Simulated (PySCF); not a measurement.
Gas-phase reaction: Si + 2 HCl → SiH2Cl2

Energies from PySCF (xtb for GFN2), thermal terms from the rigid-rotor harmonic-oscillator model, ideal gas at 1 bar. 'Table' is the NASA 1993 thermochemical table (part measured, part estimated). † marks an energy on the PBE0/def2-TZVP geometry and frequencies; other levels use their own. MP2 and CCSD(T) freeze the core. Open shells (unrestricted): Si (multiplicity 3, electronic degeneracy 9); the rest are closed-shell singlets. GFN2 has no spin-polarisation term. Spin-orbit splitting is ignored; it lowers the true energy and changes the entropy of Si. MP2 isn't extrapolated to the basis-set limit; its ΔH°(298 K) is -548.1 kJ in def2-SVP and -585.9 kJ in def2-TZVPP. CCSD(T) isn't extrapolated to the basis-set limit; its ΔH°(298 K) is -523.1 kJ in def2-SVP and -558.7 kJ in def2-TZVPP. The harmonic model lacks anharmonicity and excited electronic states, which grow with temperature; levels with a mode under 35 cm⁻¹ are left out. The table's entry may be an old estimate for SiH2Cl2 (not checked at source).

| level | ΔH°(298 K), kJ | minus table | ΔG°(800 K), kJ |
|---|---|---|---|
| table | -585.9 | - | -379.8 |
| CCSD(T)/def2-SVP† | -523.1 | 62.8 | -317.1 |
| GFN2-xTB | -691.1 | -105.2 | -490.3 |
| M06-2X/def2-TZVP† | -600.6 | -14.7 | -394.6 |
| MP2/def2-TZVPP† | -585.9 | 0.0 | -379.9 |
| PBE/def2-SVP | -574.8 | 11.1 | -369.7 |
| PBE0/def2-SVP† | -574.6 | 11.3 | -368.6 |
| PBE0/def2-TZVP | -584.4 | 1.5 | -378.4 |
| LDA/def2-TZVP† | -646.0 | -60.1 | -440.0 |
